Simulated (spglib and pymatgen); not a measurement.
Space group Fm-3m (No. 225); a = b = c = 6.2610 Å, α = β = γ = 90.00°

```
atom  site  symmetry       x       y       z
----  ----  --------  ------  ------  ------
Er      4b      m-3m  0.5000  0.5000  0.5000
Bi      4a      m-3m  0.0000  0.0000  0.0000
```

Do the factor-group analysis of the Γ-point phonons.

Point group m-3m, 2 atoms in the primitive cell, 6 modes. Γ = 2T1u. Acoustic: T1u. IR active: T1u. Raman active: none. Silent: none. (Labels as in phonopy's character tables, standard setting.)

Coordinates from mp-23245 of the Materials Project (computed, not measured). By spglib and pymatgen, symprec 0.01 Å.
